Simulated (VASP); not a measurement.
# HfCoN2 with LDA + U: from relaxation to properties, part 5 of 8

Wanted: the relaxed cell of HfCoN2 and its properties. The cell is invented: it takes the structure of a Materials Project entry for HfTiN2 (space group 166 there), with some of its atoms replaced by other elements, volume scaled by an estimate. It may not be a known or stable phase. Left out of this account: 1 further run (optics: it ended just at its time limit, and its output was not read). The atoms of the start are displaced at random from the sites of a R-3m cell.

VASP 6.6.1, plane waves and PAW; the level of theory is named at each step.

Still holding for the runs below: The cell holds one magnetic atom, so no antiferromagnetic order fits into it. The valence top and the conduction bottom belong to opposite spins.

So far, gap on the k-mesh (eV): step 2 (rough relaxation of the start cell) 1.39; step 3 (full relaxation (LDA + U)) 1.52; step 4 (single point with fields (LDA + U)) 1.51.

## 6. Total and projected DOS (LDA + U)

Level of this step: LDA, DFT+U (Co d 6.2 eV, Hf d 7 eV), spin-polarised from a ferromagnetic start; plane waves and PAW (Hf_pv, Co, N); invented cell (VASP).

A density of states needs more k-points than a total energy; ISMEAR = -5 takes tetrahedra, and LORBIT projects the states on the PAW spheres. The mesh is finer than in the run before.

File INCAR:

```
SYSTEM = HfCoN2
PREC = Accurate
ENCUT = 520
EDIFF = 1E-06
NELM = 100
ISMEAR = -5
SIGMA = 0.05
LREAL = .FALSE.
ALGO = Normal
GGA = CA
NBANDS = 30
ISPIN = 2
MAGMOM = 0.055 2.699 0.099 0.099
LDAU = .TRUE.
LDAUTYPE = 2
LDAUL = 2 2 -1
LDAUU = 7 6.2 0
LDAUJ = 0 0 0
LDAUPRINT = 1
LASPH = .TRUE.
LMAXMIX = 4
LORBIT = 11
LWAVE = .FALSE.
LCHARG = .FALSE.
KPAR = 2
NEDOS = 2001
```

File POSCAR:

```
HfCoN2
1.0
    1.6068630800      0.9277228300      4.8881050100
   -1.6068630800      0.9277228300      4.8881050100
    0.0000000000     -1.8554456600      4.8881050100
Hf Co N
1 1 2
Direct
    0.5000000000      0.5000000000      0.5000000000
    0.0000000000      0.0000000000      0.0000000000
    0.7506245350      0.7506245350      0.7506245350
    0.2493754650      0.2493754650      0.2493754650
```

File KPOINTS:

```
Automatic mesh
0
Gamma
10 10 10
0 0 0
```

The projector-augmented-wave data sets are Hf_pv, Co and N (LDA family, release 64).

The run is started by

```
> mpirun -np 2 vasp_std
```

The log of the run:

```text
[... set-up lines as in an earlier step ...]
 entering main loop
       N       E                     dE             d eps       ncg     rms          rms(c)
DAV:   1     0.183974532314E+03    0.18397E+03   -0.13106E+04 14176   0.103E+03
DAV:   2    -0.223464718632E+02   -0.20632E+03   -0.18507E+03 14866   0.284E+02
DAV:   3    -0.390764452130E+02   -0.16730E+02   -0.16180E+02 16570   0.779E+01
DAV:   4    -0.393537069914E+02   -0.27726E+00   -0.27657E+00 15772   0.989E+00
DAV:   5    -0.393589562048E+02   -0.52492E-02   -0.52493E-02 16564   0.138E+00    0.612E+01
DAV:   6    -0.347966319945E+02    0.45623E+01   -0.47606E+01 16936   0.781E+01    0.515E+01
DAV:   7    -0.323559105489E+02    0.24407E+01   -0.35025E+01 16044   0.775E+01    0.457E+01
DAV:   8    -0.321660860637E+02    0.18982E+00   -0.20574E+00 16842   0.179E+01    0.201E+01
DAV:   9    -0.323406654032E+02   -0.17458E+00   -0.49100E+00 17508   0.211E+01    0.536E+00
DAV:  10    -0.327500911272E+02   -0.40943E+00   -0.11356E+00 18378   0.719E+00    0.269E+00
DAV:  11    -0.329051273534E+02   -0.15504E+00   -0.14105E-01 17540   0.264E+00    0.145E+00
DAV:  12    -0.329989810518E+02   -0.93854E-01   -0.11249E-01 16866   0.305E+00    0.541E-01
DAV:  13    -0.330148146532E+02   -0.15834E-01   -0.38152E-02 19034   0.130E+00    0.378E-01
DAV:  14    -0.330240937497E+02   -0.92791E-02   -0.14099E-02 17966   0.615E-01    0.271E-01
DAV:  15    -0.330329665503E+02   -0.88728E-02   -0.31178E-02 16454   0.110E+00    0.169E-01
DAV:  16    -0.330345045527E+02   -0.15380E-02   -0.74793E-03 18764   0.499E-01    0.120E-01
DAV:  17    -0.330350161930E+02   -0.51164E-03   -0.18045E-03 17666   0.251E-01    0.579E-02
DAV:  18    -0.330351253297E+02   -0.10914E-03   -0.45209E-04 19210   0.150E-01    0.206E-02
DAV:  19    -0.330351605632E+02   -0.35233E-04   -0.29950E-04 18064   0.946E-02    0.124E-02
DAV:  20    -0.330351629105E+02   -0.23473E-05   -0.29324E-05 18292   0.291E-02    0.542E-03
DAV:  21    -0.330351632093E+02   -0.29888E-06   -0.12254E-06  9596   0.831E-03
   1 F= -.33035163E+02 E0= -.33035163E+02  d E =0.000000E+00  mag=     3.0000
```

Elapsed: 9.8 min, on 2 MPI ranks of AMD EPYC 7R43, shared host; peak memory 0.7 GiB; 20 min of CPU time.

OUTCAR, selected parts (step 6):

```text
   k-points           NKPTS =    116   k-points in BZ     NKDIM =    116   number of bands    NBANDS=     30

   NELECT =      29.0000    total number of electrons

atom =   1  type =  1  l = 2

 onsite density matrix

spin component  1

  0.1459  0.0000 -0.0000  0.0691 -0.0000
  0.0000  0.1659 -0.0000 -0.0000  0.0691
 -0.0000 -0.0000  0.0822  0.0000 -0.0000
  0.0691 -0.0000  0.0000  0.1659 -0.0000
 -0.0000  0.0691 -0.0000 -0.0000  0.1459

spin component  2

  0.1403  0.0000 -0.0000  0.0616 -0.0000
  0.0000  0.1591 -0.0000 -0.0000  0.0616
 -0.0000 -0.0000  0.0781  0.0000 -0.0000
  0.0616 -0.0000  0.0000  0.1591 -0.0000
 -0.0000  0.0616 -0.0000 -0.0000  0.1403

 occupancies and eigenvectors

  o =  0.0781  v =  0.0000  0.0000  0.0000  0.0000  0.0000  0.0000  0.0000 -1.0000  0.0000 -0.0000      0.0000  0.0000  0.0000  0.0000  0.0000  0.0000  0.0000  0.0000  0.0000  0.0000
  o =  0.0822  v =  0.0000  0.0000 -1.0000 -0.0000 -0.0000  0.0000  0.0000  0.0000  0.0000  0.0000      0.0000  0.0000  0.0000  0.0000  0.0000  0.0000  0.0000  0.0000  0.0000  0.0000
  o =  0.0861  v =  0.0000 -0.6545 -0.0000  0.0000  0.7561  0.0000  0.0000  0.0000  0.0000  0.0000      0.0000  0.0000  0.0000  0.0000  0.0000  0.0000  0.0000  0.0000  0.0000  0.0000
  o =  0.0861  v = -0.7561  0.0000 -0.0000  0.6545 -0.0000  0.0000  0.0000  0.0000  0.0000  0.0000      0.0000  0.0000  0.0000  0.0000  0.0000  0.0000  0.0000  0.0000  0.0000  0.0000
  o =  0.0874  v =  0.0000  0.0000  0.0000  0.0000  0.0000  0.0000 -0.6515 -0.0000  0.0000  0.7587      0.0000  0.0000  0.0000  0.0000  0.0000  0.0000  0.0000  0.0000  0.0000  0.0000
  o =  0.0874  v =  0.0000  0.0000  0.0000  0.0000  0.0000 -0.7587  0.0000 -0.0000  0.6515 -0.0000      0.0000  0.0000  0.0000  0.0000  0.0000  0.0000  0.0000  0.0000  0.0000  0.0000
  o =  0.2120  v =  0.0000  0.0000  0.0000  0.0000  0.0000  0.0000  0.7587 -0.0000  0.0000  0.6515      0.0000  0.0000  0.0000  0.0000  0.0000  0.0000  0.0000  0.0000  0.0000  0.0000
  o =  0.2120  v =  0.0000  0.0000  0.0000  0.0000  0.0000 -0.6515  0.0000  0.0000 -0.7587  0.0000      0.0000  0.0000  0.0000  0.0000  0.0000  0.0000  0.0000  0.0000  0.0000  0.0000
  o =  0.2258  v =  0.0000 -0.7561  0.0000 -0.0000 -0.6545  0.0000  0.0000  0.0000  0.0000  0.0000      0.0000  0.0000  0.0000  0.0000  0.0000  0.0000  0.0000  0.0000  0.0000  0.0000
  o =  0.2258  v = -0.6545  0.0000  0.0000 -0.7561  0.0000  0.0000  0.0000  0.0000  0.0000  0.0000      0.0000  0.0000  0.0000  0.0000  0.0000  0.0000  0.0000  0.0000  0.0000  0.0000

atom =   2  type =  2  l = 2

 onsite density matrix

spin component  1

  0.9816 -0.0000  0.0000  0.0258 -0.0000
 -0.0000  1.0044 -0.0000 -0.0000  0.0258
  0.0000 -0.0000  0.9707 -0.0000 -0.0000
  0.0258 -0.0000 -0.0000  1.0044 -0.0000
 -0.0000  0.0258 -0.0000 -0.0000  0.9816

spin component  2

  0.5204  0.0000 -0.0000 -0.3961 -0.0000
  0.0000  0.5871  0.0000  0.0000 -0.3961
 -0.0000  0.0000  0.0489  0.0000 -0.0000
 -0.3961  0.0000  0.0000  0.5871  0.0000
 -0.0000 -0.3961 -0.0000  0.0000  0.5204

 occupancies and eigenvectors

  o =  0.0489  v =  0.0000  0.0000  0.0000  0.0000  0.0000  0.0000 -0.0000 -1.0000  0.0000 -0.0000      0.0000  0.0000  0.0000  0.0000  0.0000  0.0000  0.0000  0.0000  0.0000  0.0000
  o =  0.1562  v =  0.0000  0.0000  0.0000  0.0000  0.0000 -0.0000  0.6768 -0.0000 -0.0000  0.7362      0.0000  0.0000  0.0000  0.0000  0.0000  0.0000  0.0000  0.0000  0.0000  0.0000
  o =  0.1562  v =  0.0000  0.0000  0.0000  0.0000  0.0000 -0.7362 -0.0000  0.0000 -0.6768 -0.0000      0.0000  0.0000  0.0000  0.0000  0.0000  0.0000  0.0000  0.0000  0.0000  0.0000
  o =  0.9513  v =  0.0000  0.0000  0.0000  0.0000  0.0000 -0.0000 -0.7362 -0.0000  0.0000  0.6768      0.0000  0.0000  0.0000  0.0000  0.0000  0.0000  0.0000  0.0000  0.0000  0.0000
  o =  0.9513  v =  0.0000  0.0000  0.0000  0.0000  0.0000 -0.6768  0.0000  0.0000  0.7362 -0.0000      0.0000  0.0000  0.0000  0.0000  0.0000  0.0000  0.0000  0.0000  0.0000  0.0000
  o =  0.9648  v =  0.0000 -0.5463  0.0000  0.0000  0.8376  0.0000  0.0000  0.0000  0.0000  0.0000      0.0000  0.0000  0.0000  0.0000  0.0000  0.0000  0.0000  0.0000  0.0000  0.0000
  o =  0.9648  v = -0.8376  0.0000  0.0000  0.5463 -0.0000  0.0000  0.0000  0.0000  0.0000  0.0000      0.0000  0.0000  0.0000  0.0000  0.0000  0.0000  0.0000  0.0000  0.0000  0.0000
  o =  0.9707  v =  0.0000 -0.0000 -1.0000  0.0000  0.0000  0.0000  0.0000  0.0000  0.0000  0.0000      0.0000  0.0000  0.0000  0.0000  0.0000  0.0000  0.0000  0.0000  0.0000  0.0000
  o =  1.0212  v =  0.0000  0.8376 -0.0000  0.0000  0.5463  0.0000  0.0000  0.0000  0.0000  0.0000      0.0000  0.0000  0.0000  0.0000  0.0000  0.0000  0.0000  0.0000  0.0000  0.0000
  o =  1.0212  v =  0.5463  0.0000  0.0000  0.8376 -0.0000  0.0000  0.0000  0.0000  0.0000  0.0000      0.0000  0.0000  0.0000  0.0000  0.0000  0.0000  0.0000  0.0000  0.0000  0.0000

 E-fermi :   7.0840

 spin component 1
 k-point     1 :       0.0000    0.0000    0.0000
  band No.  band energies     occupation
    ...
     12       4.6375      1.00000
     13       4.6375      1.00000
     14       6.2490      1.00000
     15       6.2490      1.00000
     16       6.5547      1.00000
     17      10.7224      0.00000
     18      11.2803      0.00000
     19      11.2803      0.00000
     20      12.3506      0.00000
     21      12.4412      0.00000
    ...

 k-point     2 :       0.1000    0.0000   -0.0000
  band No.  band energies     occupation
    ...
     12       4.1342      1.00000
     13       4.6399      1.00000
     14       5.7265      1.00000
     15       6.1743      1.00000
     16       6.8116      1.00000
     17      10.8780      0.00000
     18      11.3784      0.00000
     19      11.5277      0.00000
     20      12.2735      0.00000
     21      13.0003      0.00000
    ...

  Total        0.0452031      0.0452031      0.0282978      0.0000000     -0.0000000      0.0000000
  in kB        1.6564944      1.6564944      1.0369885      0.0000000     -0.0000000      0.0000000
  external PRESSURE =       1.4499925 kB  Pullay stress =       0.0000000 kB

 POSITION                                       TOTAL-FORCE (eV/Angst)
 -----------------------------------------------------------------------------------
      0.00000      0.00000      7.33216         0.000000      0.000000      0.000000
      0.00000      0.00000      0.00000        -0.000000      0.000000     -0.000000
      0.00000      0.00000     11.00739        -0.000000     -0.000000     -0.011334
      0.00000      0.00000      3.65692        -0.000000      0.000000      0.011334
 -----------------------------------------------------------------------------------
    total drift:                               -0.000000     -0.000000      0.000000

  FREE ENERGIE OF THE ION-ELECTRON SYSTEM (eV)
  ---------------------------------------------------
  free  energy   TOTEN  =       -33.0351632093 eV

  energy  without entropy=      -33.0351632093  energy(sigma->0) =      -33.03516321

 magnetization (x)
# of ion       s       p       d       tot
------------------------------------------
    1        0.008   0.019   0.029   0.055
    2        0.012   0.012   2.675   2.700
    3        0.014   0.085   0.000   0.099
    4        0.014   0.085   0.000   0.099
--------------------------------------------------
tot          0.048   0.201   2.704   2.953

[... 7 parts as in an earlier step ...]

[... 14 further parts left out ...]
```

This step gave:

- irreducible k-points: 116
- free energy (TOTEN): -33.04 eV
- Fermi energy: 7.084 eV
- pressure: 0.1450 GPa
- moment of the cell, from the last line of the log: 3 μB
- valence top at k: -0.1, 0.1, 0
- gap on the k-mesh: 1.368 eV

The density of states has structure finer than the step of the table below, so its rows give means over 1 eV, whole bins alone (the curve runs from -12.0 to 9.36 eV). Peaks (eV: height): total down -4.0: 4.17, -2.6: 2.78, -1.3: 3.75, 3.1: 3.91; total up -6.9: 4.02, -6.6: 5.95, -6.0: 3.18, -4.6: 3.13; Co d up -6.9: 2.58, -6.6: 4.86, -6.0: 2.28, -5.1: 2.14; Co d down -4.0: 1.32, -1.3: 1.21, 2.4: 1.30, 3.1: 2.84; N p up -3.3: 0.630, -2.8: 0.662, -1.2: 0.879, -0.9: 0.990.

States under -12.0 eV and over 9.4 eV are left out. The density of states by energy, zero at the valence-band top; means over each step; 7 of 9 lines; values in states/eV/cell:

```tsv
energy (eV)	total down	total up	Co d up	Co d down	N p up	N p down	Hf d up
-9	0	0	0	0	0	0	0
-8	0	9.9e-4	4.8e-4	0	1.3e-4	0	3.7e-5
-7	0.0437	1.96	1.38	0.00500	0.183	0.0104	0.0355
-6	0.561	1.82	1.33	0.0705	0.146	0.143	0.0372
-5	0.959	1.84	1.12	0.124	0.217	0.268	0.0872
-4	2.01	1.14	0.364	0.687	0.268	0.470	0.0980
-3	1.76	1.48	0.226	0.563	0.532	0.514	0.190
-2	1.53	0.844	0.120	0.464	0.339	0.527	0.0675
-1	1.13	1.63	0.253	0.314	0.746	0.453	0.0965
0	0.00205	0.242	0.0328	1.1e-4	0.128	0.00115	0.00593
1	0.00805	0	0	0.00405	0	5.3e-4	0
2	1.01	0.0118	0.00133	0.691	0.00116	0.0692	0.00546
3	1.96	0.550	0.0282	1.41	0.0710	0.114	0.262
4	1.05	0.690	0.0190	0.356	0.0820	0.121	0.348
5	0.901	0.888	0.0151	0.0698	0.0993	0.100	0.425
6	1.08	1.16	0.0121	0.0346	0.152	0.136	0.514
7	1.12	1.09	0.0103	0.0183	0.108	0.122	0.461
8	0.847	0.855	0.0180	0.0173	0.0991	0.0915	0.336
```

The gap on this mesh is 1.37 eV. In the top eV of the valence band the largest shares in the PAW spheres are N p 49 % and Co d 14 %. The rest lies in smaller channels or between the spheres.

[end of part 5 of 8]

[Lines on the potential files, build, host, timing and source positions are cut from VASP's logs without a mark.]

[Logs are printed without paths, hosts, clocks, repeated set-up lines and the standing remarks that a program may print on its own settings, such as how far it seeks lower states.]

[Hosts, paths, dates, database ids (printed as entryN), source tags and the programs' standing remarks are cut or masked in the printed files.]

[A measured line is paired with the nearest computed mode of its activity, which favours agreement.]

[In band tables of VASP the shares of atoms and orbitals are scaled to a sum of 1 inside the atoms' spheres.]
